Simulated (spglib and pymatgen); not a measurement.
Film: CeMg2Ni9, R-3m, hexagonal axes (No. 166), a = b = 4.8138 Å, c = 23.4751 Å, α = β = 90.00°, γ = 120.00°.

Substrate: GaN, P6₃mc (No. 186), a = b = 3.1889 Å, c = 5.1924 Å, α = β = 90.00°, γ = 120.00°; face (001).

Q: How well do low-index faces of CeMg2Ni9 match GaN (001)? Give a small common cell within about 3 % in length and 1 % in angle.

A: Several could match; the one computed here: lattice matching after Zur and McGill, cells up to 250 Å², about 3 % in length and 1 % in angle, strain as put on the film; geometry alone, chemistry at the interface ignored.

```json
[
 {"film face": "(001)", "film meshes": "3", "substrate meshes": "7", "area (Å²)": "61.6", "side 1 (Å)": "8.44", "side 2 (Å)": "8.44", "angle (°)": "60.0", "strain 1 (%)": "+1.2", "strain 2 (%)": "+1.2"},
 {"film face": "(100)", "film meshes": "none", "substrate meshes": "–", "area (Å²)": "–", "side 1 (Å)": "–", "side 2 (Å)": "–", "angle (°)": "–", "strain 1 (%)": "–", "strain 2 (%)": "–"},
 {"film face": "(110)", "film meshes": "none", "substrate meshes": "–", "area (Å²)": "–", "side 1 (Å)": "–", "side 2 (Å)": "–", "angle (°)": "–", "strain 1 (%)": "–", "strain 2 (%)": "–"},
 {"film face": "(012)", "film meshes": "2", "substrate meshes": "9", "area (Å²)": "79.3", "side 1 (Å)": "9.57", "side 2 (Å)": "9.57", "angle (°)": "60.0", "strain 1 (%)": "-0.3", "strain 2 (%)": "-0.3"}
]
```

GaN: The structure is the DFT-relaxed one (GGA, GGA+U or r2SCAN) of Materials Project entry mp-804.

The structure is the DFT-relaxed one (GGA, GGA+U or r2SCAN) of Materials Project entry mp-13505. Analysis: spglib and pymatgen, 0.01 Å.
